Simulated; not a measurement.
Consider interstitial H in CaZnF4 (I4_1/a), charge state +1. Method: PBE, PAW (plane waves to 420 eV).

Cell of 96 host sites held at the relaxed PBE lattice; the Γ point alone; Fermi-Dirac width 0.01 eV, spin-restricted; finite-size errors left in. Static, classical nuclei. The charge state is imposed; whether it is stable for some Fermi level was not computed. Sites that were not tried may lie lower.

Image 2 of the converged band (a concerted move, in which H travels most), 0.25 eV above the start, with the true forces in eV/Å:

```xyz
97
Lattice="10.689 0.000 0.000 0.000 10.689 0.000 0.000 0.000 11.228" Properties=species:S:1:pos:R:3:forces:R:3 pbc="T T T"
Ca    -0.049     2.707     2.737    0.0145   -0.0624    0.0448
Ca    -0.074     8.008     2.795   -0.0097    0.0005   -0.0351
Ca     5.382     2.658     2.827   -0.0105    0.0032   -0.0042
Ca     5.374     7.954     2.843   -0.0003    0.0007   -0.0021
Ca    -0.051     0.028    -0.051    0.0094    0.0029    0.0059
Ca     0.009     5.352    -0.008    0.0004   -0.0113    0.0026
Ca     5.367     0.029    -0.038    0.0012    0.0038   -0.0027
Ca     5.357     5.329     0.019   -0.0025    0.0051    0.0097
Zn     2.891    -0.369     2.347   -0.0052    0.0000   -0.0270
Zn     2.674     5.371     2.836   -0.0110    0.0062    0.0038
Zn     8.012    -0.056     2.748    0.0084    0.0021    0.0042
Zn     8.031     5.317     2.818   -0.0029    0.0020   -0.0103
Zn     2.680     2.701     0.004   -0.0039   -0.0008    0.0021
Zn     2.587     7.974    -0.128   -0.0086   -0.0081   -0.0164
Zn     8.013     2.671    -0.012    0.0049    0.0047    0.0086
Zn     8.001     7.988    -0.027    0.0077    0.0030   -0.0070
F      4.111     0.976     1.801    0.0175    0.0087   -0.0110
F      4.071     6.300     1.837   -0.0041   -0.0020    0.0062
F      9.400     0.948     1.799   -0.0067   -0.0079    0.0072
F      9.400     6.276     1.824   -0.0026    0.0004   -0.0021
F      4.425     1.425     4.657   -0.0073    0.0016    0.0038
F      4.358     6.717     4.649   -0.0027    0.0048    0.0082
F      9.951     1.312     4.627   -0.1858    0.1060    0.0710
F      9.738     6.696     4.635    0.0169    0.0198    0.0033
F      1.256     4.438     1.857   -0.0017   -0.0042    0.0121
F      1.153     9.756     1.798    0.0075   -0.0125   -0.0158
F      6.610     4.400     1.853   -0.0011    0.0021   -0.0062
F      6.500     9.759     1.851    0.0016   -0.0013    0.0023
F      0.972     3.850     4.626    0.0026    0.0091    0.0043
F      0.896     9.593     4.588    0.0337    0.2686   -0.0725
F      6.309     3.867     4.668    0.0006    0.0030   -0.0071
F      6.216     9.216     4.678   -0.0012    0.0018    0.0014
F      1.247     1.759     0.954    0.0058   -0.0032   -0.0016
F      1.227     7.101     0.959    0.0019   -0.0017    0.0059
F      6.620     1.731     0.968    0.0018    0.0013   -0.0027
F      6.596     7.088     0.987   -0.0009   -0.0037    0.0012
F      3.614     3.934     3.788   -0.0056    0.0093   -0.0008
F      3.589     9.191     3.748   -0.0063    0.0079    0.0008
F      8.965     3.890     3.774    0.0032    0.0183    0.0012
F      8.843     9.168     3.732    0.0093    0.0006    0.0050
F      4.095     3.611     0.988   -0.0031    0.0010   -0.0028
F      3.894     9.037     0.989    0.0056   -0.0044   -0.0066
F      9.426     3.624     0.949    0.0029   -0.0054    0.0097
F      9.363     8.980     0.965   -0.0079   -0.0062   -0.0023
F      1.722     1.101     3.666   -0.0535   -0.0512    0.0350
F      1.696     6.803     3.777    0.0020    0.0312    0.0000
F      7.157     1.381     3.765   -0.0339    0.0001   -0.0019
F      7.026     6.654     3.833    0.0042   -0.0026   -0.0042
Ca     2.693     0.033     8.428   -0.0016   -0.0055   -0.0042
Ca     2.699     5.359     8.420    0.0047   -0.0058   -0.0057
Ca     7.947    -0.032     8.429   -0.0005   -0.0037    0.0032
Ca     8.030     5.323     8.415   -0.0024   -0.0001   -0.0012
Ca     2.777     2.740     5.685    0.0030   -0.0029   -0.0123
Ca     2.638     8.044     5.610    0.0254   -0.0036    0.0079
Ca     8.084     2.594     5.586   -0.0055   -0.0005   -0.0187
Ca     7.967     7.957     5.623   -0.0013    0.0034   -0.0052
Zn     0.010     2.697     8.381    0.0067    0.0077    0.0107
Zn    -0.052     8.005     8.440    0.0045    0.0025   -0.0281
Zn     5.390     2.718     8.421    0.0026    0.0025    0.0082
Zn     5.314     7.981     8.467    0.0036    0.0050    0.0028
Zn    -0.065     0.009     6.015   -0.1014    0.1306   -0.0001
Zn     0.030     5.295     5.592   -0.0014   -0.0016    0.0014
Zn     5.331    -0.013     5.629    0.0080    0.0021   -0.0098
Zn     5.386     5.333     5.549    0.0016   -0.0040    0.0008
F      1.460     3.630     7.455   -0.0011    0.0030    0.0018
F      1.219     9.077     7.357    0.0161   -0.0149   -0.0198
F      6.878     3.525     7.472   -0.0060    0.0012   -0.0064
F      6.691     8.924     7.467    0.0018   -0.0017   -0.0050
F      1.764     4.132    10.270   -0.0045   -0.0035   -0.0014
F      1.694     9.447    10.209    0.0046    0.0051    0.0025
F      7.096     4.096    10.260   -0.0009   -0.0041   -0.0033
F      7.060     9.425    10.267   -0.0003   -0.0043   -0.0027
F      3.983     1.756     7.476   -0.0046   -0.0021   -0.0073
F      3.858     7.149     7.471    0.0012   -0.0002   -0.0033
F      9.435     1.569     7.354    0.0093   -0.0081    0.0257
F      9.289     7.026     7.433    0.0007    0.0000    0.0052
F      3.580     1.252    10.280    0.0024    0.0015   -0.0023
F      3.663     6.626    10.244    0.0024   -0.0009    0.0041
F      8.935     1.291    10.194   -0.0037   -0.0043    0.0004
F      9.001     6.629    10.225   -0.0031   -0.0101    0.0066
F      4.012     4.432     6.626   -0.0033    0.0058   -0.0012
F      3.866     9.782     6.569    0.0056    0.0050   -0.0021
F      9.357     4.309     6.589    0.0039   -0.0038    0.0058
F      9.145     9.666     6.616    0.0114   -0.0073    0.0080
F      0.927     1.271     9.352   -0.0030    0.0038    0.0006
F      1.008     6.683     9.403   -0.0010    0.0090    0.0084
F      6.264     1.261     9.396   -0.0029   -0.0024   -0.0065
F      6.312     6.606     9.419   -0.0013    0.0002   -0.0018
F      1.519     0.992     6.548    0.0023    0.0110    0.0189
F      1.412     6.283     6.562   -0.0044    0.0035   -0.0035
F      6.782     0.900     6.567    0.0069   -0.0035    0.0023
F      6.749     6.230     6.614   -0.0018    0.0010   -0.0002
F      4.434     4.099     9.403   -0.0077   -0.0006   -0.0030
F      4.382     9.419     9.422   -0.0004   -0.0008   -0.0007
F      9.782     4.088     9.372   -0.0015   -0.0010    0.0035
F      9.709     9.435     9.383    0.0031   -0.0066    0.0026
H      1.190     0.358     4.052    0.2491   -0.4368    0.0069
```
